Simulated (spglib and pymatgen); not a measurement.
Simulated powder pattern, Fe Kα, λ = 1.93735 Å (kinematic, ideal powder, no thermal factors, no anomalous dispersion; the 14 strongest lines at most, above 1 %, up to 2θ = 90°):

| 2θ (°) | I/Imax (%) |
|---|---|
| 18.63 | 2.4 |
| 37.77 | 100 |
| 43.89 | 33 |
| 48.07 | 3.2 |
| 58.09 | 1.2 |
| 63.81 | 45 |
| 76.60 | 42 |
| 80.68 | 9.9 |

Task: Pick the candidate that matches the pattern.
A. Ho2Sn2O7, Fd-3m, origin choice 1 (No. 227), a = b = c = 10.3678 Å, α = β = γ = 90.00°
B. HoCu5Sn, Pnma (No. 62), a = 8.2131 Å, b = 4.9969 Å, c = 10.5795 Å, α = β = γ = 90.00°
C. ZnSnO3, R-3, hexagonal axes (No. 148), a = b = 5.3790 Å, c = 14.2947 Å, α = β = 90.00°, γ = 120.00°

Result: A, Ho2Sn2O7, Fd-3m, origin choice 1 (No. 227), a = b = c = 10.3678 Å, α = β = γ = 90.00°

Other candidates: HoCu5Sn, DFT-relaxed, Materials Project mp-1211942; ZnSnO3, DFT-relaxed, Materials Project mp-14628.

The structure is the DFT-relaxed one (GGA, GGA+U or r2SCAN) of Materials Project entry mp-3884. (spglib and pymatgen; tolerance 0.01 Å.)
